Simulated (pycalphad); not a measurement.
All values are pycalphad results on the COST 507 light-alloy database (1999) (1 atm), not direct measurements. The data set is of 1999 and partly superseded.

# Al-0.22Sn (at.%): equilibrium cooling sequence

| T (°C) | phases above | phases below |
|---|---|---|
| 658.9 | liquid | fcc + liquid |
| 228.8 | fcc + liquid | bct (Sn) + fcc |

Changes were sought between steps of 25 K, so a narrower field can be missed.
